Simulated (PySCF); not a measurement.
Gas-phase reaction: 4 ZnCH₃ + 2 C₄H₁₀ (n-butane) = 4 ZnH₂ + 3 C₄H₈ (isobutene)

Energies from PySCF (xtb for GFN2), thermal terms from the rigid-rotor harmonic-oscillator model, ideal gas at 1 bar. † marks an energy on the PBE0/def2-TZVP geometry and frequencies; other levels use their own. CCSD(T) freezes the core. 6-31G* has spherical d functions here. Open shells (unrestricted): ZnCH₃ (multiplicity 2); the rest are closed-shell singlets. GFN2 has no spin-polarisation term. B3LYP is the form with VWN-RPA correlation. Zn: all electrons, no relativistic terms. ZnCH₃, ZnH₂: computed as isolated molecules; such fragments, hydroxides, amides, oligomers or adducts are transient or little studied in the gas. CCSD(T) isn't extrapolated to the basis-set limit.

```
level              ΔH°(298 K), kJ
-----------------  --------------
B3LYP/6-31G*           (withheld)
B3LYP/def2-TZVP†              -27
CCSD(T)/def2-SVP†             -39
GFN2-xTB               (withheld)
HF/6-31G*                     162
PBE/def2-SVP           (withheld)
PBE0/def2-TZVP                 13
```

Problem. Complete the blanks.

Solution. 
- B3LYP/6-31G*, ΔH°(298 K), kJ: 71
- GFN2-xTB, ΔH°(298 K), kJ: -539
- PBE/def2-SVP, ΔH°(298 K), kJ: -9
